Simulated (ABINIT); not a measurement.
Input and output of a self-consistent single point for LiMg (P1, 2 atoms in the cell) (ABINIT)

Level of theory: LDA (PW92), PAW (JTH v2.0 LDA PAW) (plane waves; ABINIT).

Input:

```
# LiMg, JTH v2.0 LDA PAW
pp_dirpath "./"
pseudos "Li.LDA_PW-JTH.xml, Mg.LDA_PW-JTH.xml"
acell 10.1769936821 10.1769936821 10.1769935143
rprim
         0.2870242675    0.1657135050    0.9434808446
        -0.2870242675    0.1657135050    0.9434808446
         0.0000000000   -0.3314270154    0.9434808602
natom 2
ntypat 2
znucl 3 12
typat 1 2
xcart
        -0.0329368410    1.7301500708   10.1119966553
         0.0329368410    0.0547279292    7.6716888447
      Angstrom
ecut 20
pawecutdg 40
pawxcdev 0
ixc 7
occopt 7
tsmear 0.1 eV
nband 12
kptopt 1
ngkpt 9 9 9
nshiftk 1
shiftk 0 0 0
nstep 80
toldfe 1.0e-09
prtwf 0
prtden 0
```

Log, with long lists cut:

```
 Symmetries : space group P1 (#  1); Bravais aP (primitive triclinic)

 -outvars: echo values of preprocessed input variables --------
            acell      1.0176993682E+01  1.0176993682E+01  1.0176993514E+01 Bohr
             ecut      2.00000000E+01 Hartree
              ixc           7
         kptrlatt        9    0    0      0    9    0      0    0    9
          kptrlen      5.25787869E+01
            natom           2
            nband          12
            ngfft          45      45      45
          ngfftdg          60      60      60
             nkpt         365
            nstep          80
             nsym           1
           ntypat           2
           occopt           7
        pawecutdg      4.00000000E+01 Hartree
         pawxcdev           0
            rprim      2.8702426750E-01  1.6571350500E-01  9.4348084460E-01
                      -2.8702426750E-01  1.6571350500E-01  9.4348084460E-01
                       0.0000000000E+00 -3.3142701540E-01  9.4348086020E-01
          spgroup           1
           toldfe      1.00000000E-09 Hartree
           tsmear      3.67493254E-03 Hartree
            typat      1  2
           useylm           1
             xred      9.7583800418E-01  9.9714600427E-01  1.7154000252E-02
                       5.2416200225E-01  5.0285400215E-01  4.8284600219E-01
            znucl        3.00000   12.00000

== DATASET  1 ==================================================================

 Exchange-correlation functional for the present dataset will be:
  LDA: Perdew-Wang 92 LSD fit to Ceperley-Alder data - ixc=7
 Citation for XC functional:
  J.P.Perdew and Y.Wang, PRB 45, 13244 (1992)

 Real(R)+Recip(G) space primitive vectors, cartesian coordinates (Bohr,Bohr^-1):
 R(1)=  2.9210442  1.6864653  9.6017986  G(1)=  0.1711717  0.0988260  0.0347157
 R(2)= -2.9210442  1.6864653  9.6017986  G(2)= -0.1711717  0.0988260  0.0347157
 R(3)=  0.0000000 -3.3729306  9.6017986  G(3)=  0.0000000 -0.1976521  0.0347157
 Unit cell volume ucvol=  2.8380456E+02 bohr^3
 Angles (23,13,12)=  3.33597688E+01  3.33597688E+01  3.33597737E+01 degrees

 Coarse grid specifications (used for wave-functions):

 getcut: wavevector=  0.0000  0.0000  0.0000  ngfft=  45  45  45
         ecut(hartree)=     20.000   => boxcut(ratio)=   2.14902

 Fine grid specifications (used for densities):

 getcut: wavevector=  0.0000  0.0000  0.0000  ngfft=  60  60  60
         ecut(hartree)=     40.000   => boxcut(ratio)=   2.07081

   2.19651547E+02                                ecore*ucvol(ha*bohr**3)

_setup2: Arith. and geom. avg. npw (full set) are    1212.221    1212.203

--- !BeginCycle
solver: {iscf: 17, nstep: 80, nline: 4, wfoptalg: 10, }
tolerances: {toldfe: 1.00E-09, }
...

     iter   Etot(hartree)      deltaE(h)  residm     nres2
 ETOT  1  -70.533798218111    -7.053E+01 1.158E+01 1.807E+00
 ETOT  2  -70.901940018377    -3.681E-01 4.810E-02 2.813E-01
 ETOT  3  -70.901415340761     5.247E-04 4.362E-02 7.436E-02
 ETOT  4  -70.901301250082     1.141E-04 9.798E-03 3.242E-03
 ETOT  5  -70.901298108642     3.141E-06 7.304E-03 3.580E-04
 ETOT  6  -70.901297758084     3.506E-07 2.452E-03 8.012E-06
 ETOT  7  -70.901297736964     2.112E-08 3.684E-03 2.441E-07
 ETOT  8  -70.901297737309    -3.449E-10 1.200E-03 3.003E-08
 ETOT  9  -70.901297737227     8.204E-11 8.351E-04 1.963E-09

 At SCF step    9, etot is converged :
  for the second time, diff in etot=  8.204E-11 < toldfe=  1.000E-09

 Cartesian components of stress tensor (hartree/bohr^3)
  sigma(1 1)=  5.93847109E-05  sigma(3 2)= -3.78404207E-06
  sigma(2 2)=  5.35923217E-05  sigma(3 1)=  5.08480542E-07
  sigma(3 3)=  5.33105647E-05  sigma(2 1)=  2.45258767E-06

 ----iterations are completed or convergence reached----

 reduced coordinates (array xred) for    2 atoms
       0.975838004178      0.997146004272      0.017154000252
       0.524162002246      0.502854002151      0.482846002188
 cartesian forces (eV/Angstrom) at end:
    1      0.02801005412691     0.04994131735914     0.18004606389208
    2     -0.02801005412691    -0.04994131735914    -0.18004606389208
 frms,max,avg= 1.0907991E-01 1.8004606E-01  -4.513E-04 -9.285E-04 -1.318E-03 e/A
 length scales= 10.176993682100 10.176993682100 10.176993514300 bohr
              =  5.385433108532  5.385433108532  5.385433019736 angstroms
 Fermi (or HOMO) energy (hartree) =   0.07788   Average Vxc (hartree)=  -0.28806
 Eigenvalues (hartree) for nkpt= 365  k points:
 kpt#   1, nband= 12, wtk=  0.00137, kpt=  0.0000  0.0000  0.0000 (reduced coord)
  -2.68401   -1.59267   -1.48661   -1.48582   -1.48581   -0.13188    0.04647    0.11841
   0.53102    0.53190    0.55555    0.55851
      occupation numbers for kpt#   1
   2.00000    2.00000    2.00000    2.00000    2.00000    2.00000    2.00000    0.00000
   0.00000    0.00000    0.00000    0.00000
 prteigrs : prtvol=0 or 1, do not print more k-points.

--- !EnergyTerms
comment             : Components of total free energy in Hartree
kinetic             :  5.01297981974459E+00
hartree             :  1.96452928089317E+01
xc                  : -1.76819244667546E+00
Ewald energy        : -2.59243089101077E+01
psp_core            :  7.73953544654983E-01
local_psp           : -5.61333126289881E+01
spherical_terms     : -1.25075769890490E+01
internal            : -7.09011648014891E+01
'-kT*entropy'       : -1.43206805117052E-04
total_energy        : -7.09013080082942E+01
total_energy_eV     : -1.92932270838979E+03
...

-Cartesian components of stress tensor (GPa)         [Pressure= -1.6308E+00 GPa]
- sigma(1 1)=  1.74715822E+00  sigma(3 2)= -1.11330343E-01
- sigma(2 2)=  1.57674028E+00  sigma(3 1)=  1.49600115E-02
- sigma(3 3)=  1.56845070E+00  sigma(2 1)=  7.21576084E-02

 Calculation completed.
```

The run converged in 9 iterations.

The starting cell comes from a database of computed structures (which also holds hypothetical and non-ambient phases and stackings), without a prior relaxation at this level. Its atoms were displaced at random from the sites of space group no. 166.

Cost on one core of a shared machine: roughly 5 min.
